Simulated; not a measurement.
Mg(GeH3)(OSiH3) (GeH₆MgOSi), SMILES [SiH3][O][Mg][GeH3]. Atoms are numbered in the order given.

```xyz
10

Mg    -0.0165     0.0431    -0.2430
Ge    -1.4433     1.2349     1.5257
H     -1.1338     0.7665     2.9707
H     -1.2427     2.7721     1.5308
H     -2.9645     1.0109     1.3286
O      0.9865    -0.7947    -1.4872
Si     1.8987    -1.5567    -2.6192
H      1.0500    -2.3726    -3.5449
H      2.8930    -2.4811    -1.9868
H      2.6627    -0.5762    -3.4546
```

Geometry: B3LYP-D3(BJ)/def2-SVP. The structure was generated by enumeration; whether it is a known compound was not checked. Other conformers were not sampled.

Two levels are set side by side: PBE-D3(BJ)/def2-SVP and B3LYP-D3(BJ)/def2-SVP. Each level has its own optimised geometry; the coordinates shown are those of the second. Differences are taken from unrounded values.

| quantity | B3LYP-D3(BJ) |
|---|---|
| mean bond length (Å) | 1.684 |
| bond Mg1–Ge2 (Å) | 2.566 |
| bond Mg1–O6 (Å) | 1.804 |
| bond O6–Si7 (Å) | 1.641 |
| bond Ge2–H3 (Å) | 1.550 |
| bond Ge2–H4 (Å) | 1.550 |
| bond Ge2–H5 (Å) | 1.550 |
| bond Si7–H8 (Å) | 1.498 |
| bond Si7–H9 (Å) | 1.498 |
| bond Si7–H10 (Å) | 1.498 |

Problem. What does PBE-D3(BJ) give, and how far is it from B3LYP-D3(BJ)? (An estimate is asked for; the answer gives what the named calculation found.)

Solution. 
```csv
quantity,PBE-D3(BJ),PBE-D3(BJ) minus B3LYP-D3(BJ)
mean bond length (Å),1.694,0.010
bond Mg1–Ge2 (Å),2.569,0.003
bond Mg1–O6 (Å),1.817,0.013
bond O6–Si7 (Å),1.653,0.011
bond Ge2–H3 (Å),1.558,0.008
bond Ge2–H4 (Å),1.558,0.008
bond Ge2–H5 (Å),1.558,0.008
bond Si7–H8 (Å),1.511,0.013
bond Si7–H9 (Å),1.511,0.013
bond Si7–H10 (Å),1.511,0.013
```

Exact exchange shortens and stiffens bonds; PBE has none. Differences between two approximate levels are no errors against the true value.
